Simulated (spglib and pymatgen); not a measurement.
## La₆Fe₁₃Pb: one structure

A powder of La6Fe13Pb is tetragonal.

Simulated powder pattern, Cu Kα1, λ = 1.54056 Å (kinematic, ideal powder, no thermal factors, no anomalous dispersion; the 18 strongest lines at most, above 1 %, up to 2θ = 90°):

| 2θ (°) | I/Imax (%) |
|---|---|
| 27.07 | 71 |
| 27.23 | 38 |
| 30.98 | 64 |
| 31.30 | 36 |
| 31.48 | 52 |
| 33.77 | 47 |
| 35.11 | 100 |
| 35.92 | 30 |
| 37.35 | 69 |
| 38.74 | 22 |
| 41.96 | 34 |
| 42.14 | 53 |
| 46.48 | 38 |
| 50.49 | 28 |
| 53.27 | 26 |
| 54.79 | 28 |
| 57.30 | 33 |
| 65.62 | 33 |

**Question.** What lattice and cell parameters give these lines?

**Answer.** Centring I, a = b = 8.076 Å, c = 23.957 Å, α = β = γ = 90.00°. Lines: 27.07° (213), 27.23° (116), 30.98° (215), 31.30° (220), 31.48° (206), 33.77° (118), 35.11° (310), 35.92° (312), 37.35° (208), 38.74° (226), 41.96° (316), 42.14° (219), 46.48° (411), 50.49° (420), 53.27° (336), 54.79° (408), 57.30° (338), 65.62° (3 1 14). The structure behind the pattern has space group I4/mcm (No. 140); the lines alone need not fix it.

The structure is the DFT-relaxed one (GGA, GGA+U or r2SCAN) of Materials Project entry mp-1196549. (spglib and pymatgen; tolerance 0.01 Å.)
